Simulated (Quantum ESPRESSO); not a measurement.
Output of a Quantum ESPRESSO run (abridged):

```
     file Cu.pz-dn-kjpaw_psl.1.0.0.UPF: wavefunction(s)  4S 3D renormalized
     file Se.pz-n-kjpaw_psl.1.0.0.UPF: wavefunction(s)  4S renormalized
     Message from routine setup:
     using ibrav=0 with symmetry is DISCOURAGED, use correct ibrav instead
     G-vector sticks info
     --------------------
     sticks:   dense  smooth     PW     G-vecs:    dense   smooth      PW
     Sum        1345     889    265                32143    17477    2891

     bravais-lattice index     =            0
     lattice parameter (alat)  =       7.6561  a.u.
     unit-cell volume          =     317.3248 (a.u.)^3
     number of atoms/cell      =            3
     number of atomic types    =            2
     number of electrons       =        28.00
     number of Kohn-Sham states=           18
     kinetic-energy cutoff     =      55.0000  Ry
     charge density cutoff     =     330.0000  Ry
     scf convergence threshold =      1.0E-10
     mixing beta               =       0.4000
     number of iterations used =            8  plain     mixing
     Exchange-correlation= SLA  PZ   NOGX NOGC
                           (   1   1   0   0   0   0   0)

     crystal axes: (cart. coord. in units of alat)
               a(1) = (   0.000000   0.707107   0.707107 )
               a(2) = (   0.707107   0.000000   0.707107 )
               a(3) = (   0.707107   0.707107   0.000000 )

     reciprocal axes: (cart. coord. in units 2 pi/alat)
               b(1) = ( -0.707107  0.707107  0.707107 )
               b(2) = (  0.707107 -0.707107  0.707107 )
               b(3) = (  0.707107  0.707107 -0.707107 )

     ./Cu.pz-dn-kjpaw_psl.1.0.0.UPF
     Pseudo is Projector augmented-wave + core cor, Zval = 11.0
     Shape of augmentation charge: PSQ
     Using radial grid of 1199 points,  6 beta functions with:
     Q(r) pseudized with 0 coefficients

     ./Se.pz-n-kjpaw_psl.1.0.0.UPF
     Pseudo is Projector augmented-wave + core cor, Zval =  6.0
     Shape of augmentation charge: PSQ
     Using radial grid of 1211 points,  4 beta functions with:
     Q(r) pseudized with 0 coefficients

     atomic species   valence    mass     pseudopotential
     Cu               11.00    63.54600     Cu( 1.00)
     Se                6.00    78.97100     Se( 1.00)

     24 Sym. Ops. (no inversion) found

   Cartesian axes

     site n.     atom                  positions (alat units)
         1        Cu     tau(   1) = (   0.7071068   0.7071068   0.7071068  )
         2        Cu     tau(   2) = (   0.3535534   0.3535534   0.3535534  )
         3        Se     tau(   3) = (   0.0000000   0.0000000   0.0000000  )

     number of k points=    29  Methfessel-Paxton smearing, width (Ry)=  0.0147
                       cart. coord. in units 2pi/alat
        k(    1) = (   0.0000000   0.0000000   0.0000000), wk =   0.0039062
        k(    2) = (   0.0883883   0.0883883  -0.0883883), wk =   0.0312500
        k(    3) = (   0.1767767   0.1767767  -0.1767767), wk =   0.0312500
   [... 26 lines left out ...]

     Dense  grid:    32143 G-vectors     FFT dimensions: (  45,  45,  45)

     Smooth grid:    17477 G-vectors     FFT dimensions: (  40,  40,  40)

     Initial potential from superposition of free atoms

     starting charge      27.9996, renormalised to      28.0000

     Self-consistent Calculation

     iteration #  1     ecut=    55.00 Ry     beta= 0.40
     Davidson diagonalization with overlap
     ethr =  1.00E-02,  avg # of iterations =  3.5

     Threshold (ethr) on eigenvalues was too large:
     Diagonalizing with lowered threshold

     Davidson diagonalization with overlap
     ethr =  1.07E-04,  avg # of iterations =  5.3

     total energy              =    -598.83382713 Ry
     estimated scf accuracy    <       0.03529703 Ry

     iteration #  2     ecut=    55.00 Ry     beta= 0.40
     Davidson diagonalization with overlap
     ethr =  1.26E-04,  avg # of iterations =  2.2

     total energy              =    -598.83811813 Ry
     estimated scf accuracy    <       0.05151229 Ry

     iteration #  3     ecut=    55.00 Ry     beta= 0.40
     Davidson diagonalization with overlap
     ethr =  1.26E-04,  avg # of iterations =  2.0
     Minimization algorithm failed to find Fermi energy: reverting to bisection
     Possible cause: smearing is larger than the electronic band-gap.

     total energy              =    -598.84435099 Ry
     estimated scf accuracy    <       0.00209521 Ry

   [... 6 blocks of this kind left out ...]

     iteration # 10     ecut=    55.00 Ry     beta= 0.40
     Davidson diagonalization with overlap
     ethr =  1.84E-10,  avg # of iterations =  2.0

     total energy              =    -598.84454692 Ry
     estimated scf accuracy    <          2.8E-10 Ry

     iteration # 11     ecut=    55.00 Ry     beta= 0.40
     Davidson diagonalization with overlap
     ethr =  9.99E-13,  avg # of iterations =  4.2

     End of self-consistent calculation

          k = 0.0000 0.0000 0.0000 (  2133 PWs)   bands (ev):

    -5.0947   5.0293   5.0293   5.0293   6.1139   6.1139   7.0430   7.0430
     7.0430   7.8336   7.8336   7.9229   9.4166   9.4166   9.4166  15.0049
    15.0049  15.0049

          k = 0.0884 0.0884-0.0884 (  2169 PWs)   bands (ev):

    -4.9838   4.5909   4.9982   4.9982   6.1654   6.1654   6.7613   7.0079
     7.0079   7.8288   7.8288   8.0119   9.4208   9.4208   9.8516  14.3766
    14.9293  14.9293

   [... 27 blocks of this kind left out ...]

     the Fermi energy is     9.6348 ev

!    total energy              =    -598.84454692 Ry
     estimated scf accuracy    <          2.9E-11 Ry
     smearing contrib. (-TS)   =       0.00021534 Ry
     internal energy E=F+TS    =    -598.84476227 Ry

     The total energy is F=E-TS. E is the sum of the following terms:
     one-electron contribution =     -94.34667455 Ry
     hartree contribution      =      82.17037894 Ry
     xc contribution           =     -94.25333217 Ry
     ewald contribution        =    -158.70584322 Ry
     one-center paw contrib.   =    -333.70929128 Ry

     convergence has been achieved in  11 iterations

     Forces acting on atoms (cartesian axes, Ry/au):

     atom    1 type  1   force =     0.00000000    0.00000000    0.00000000
   [... zero for the other atoms too ...]

     Total force =     0.000000     Total SCF correction =     0.000000

          total   stress  (Ry/bohr**3)                   (kbar)     P=      -56.50
  -0.00038409  -0.00000000   0.00000000          -56.50       -0.00        0.00
  -0.00000000  -0.00038409   0.00000000           -0.00      -56.50        0.00
   0.00000000   0.00000000  -0.00038409            0.00        0.00      -56.50

   JOB DONE.
```

**Question.** Reconstruct the input of this run.

**Answer.** Other spellings and defaults could give the same log, and not every line can be read from it. The input that was run (DFT, LDA (PZ), plane waves, PSlibrary PAW (LDA) pseudopotentials):

```fortran
&CONTROL
   calculation = 'scf'
   prefix = 'cu2se'
   outdir = './tmp/'
   pseudo_dir = './'
   tprnfor = .true.
   tstress = .true.
/
&SYSTEM
   ibrav = 0
   nat = 3
   ntyp = 2
   ecutwfc = 55
   ecutrho = 330
   occupations = 'smearing'
   smearing = 'methfessel-paxton'
   degauss = 0.0147
/
&ELECTRONS
   conv_thr = 1.0d-10
   mixing_beta = 0.4
/
ATOMIC_SPECIES
Cu    63.5460  Cu.pz-dn-kjpaw_psl.1.0.0.UPF
Se    78.9710  Se.pz-n-kjpaw_psl.1.0.0.UPF
ATOMIC_POSITIONS {crystal}
Cu    0.5000000000    0.5000000000    0.5000000000
Cu    0.2500000000    0.2500000000    0.2500000000
Se    0.0000000000    0.0000000000    0.0000000000
K_POINTS {automatic}
8 8 8  0 0 0
CELL_PARAMETERS {angstrom}
   0.0000000000     2.8647880000     2.8647880000
   2.8647880000     0.0000000000     2.8647880000
   2.8647880000     2.8647880000     0.0000000000
```

The starting cell comes from a database of computed structures (which also holds hypothetical and non-ambient phases and stackings), without a prior relaxation at this level. Its lattice was rescaled by a random factor within 2.5 % of one. Spin polarisation is off. With a pressure of about -6 GPa the cell is away from its equilibrium volume at this level. The run gives no clean gap (levels at the Fermi energy touch, overlap or are partly filled at this smearing), which alone does not show that the compound is a metal.
